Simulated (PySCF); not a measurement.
Gas-phase reaction: 2 ZrCl4.H2O + H2O2 = 2 ZrCl2(OH)2 + 2 HCl + 2 Cl

Method: PySCF energies plus ideal-gas RRHO corrections (1 bar). S°(298 K) at PBE0/def2-TZVP differs from the NASA 1993 table for H2O2 (-8 J/mol/K); whether the harmonic model or the table's entry is off was not settled. † marks an energy on the PBE0/def2-TZVP geometry and frequencies; other levels use their own. Open shells (unrestricted): Cl (multiplicity 2, electronic degeneracy 6); the rest are closed-shell singlets. Spin-orbit splitting is ignored; it lowers the true energy and changes the entropy of Cl. Zr: scalar-relativistic def2 core potential, no spin-orbit coupling. No R ln 2 is added for the mirror-image form of H2O2. Adducts (ZrCl4.H2O) have no counterpoise correction, and HF, PBE, BLYP, B3LYP and PBE0 lack dispersion. ZrCl4.H2O, ZrCl2(OH)2: computed as isolated molecules; such fragments, hydroxides, amides, oligomers or adducts are transient or little studied in the gas. The harmonic model lacks anharmonicity and excited electronic states, which grow with temperature; levels with a mode under 35 cm⁻¹ are left out. Internal rotation in H2O2 is treated as a harmonic vibration of one conformer, which makes the entropy rough. Soft modes under 120 cm⁻¹ make the harmonic entropy rough for ZrCl4.H2O, ZrCl2(OH)2.

```
level               ΔE electronic, kJ  ΔH°(298 K), kJ  ΔS°(298 K), J/K  ΔG°(800 K), kJ
------------------  -----------------  --------------  ---------------  --------------
BLYP/def2-TZVP†                   244             205              382            -104
PBE0/def2-TZVP                    307             268              382             -41
r2SCAN/def2-TZVP†                 325             287              382             -22
LDA/def2-TZVP†                    445             406              382              97
ωB97M-V/def2-TZVP†                315             277              382             -32
ωB97X-V/def2-TZVP†                300             261              382             -48
```
ΔH° is lowest at BLYP/def2-TZVP† and highest at LDA/def2-TZVP†. No reference value is set beside these.
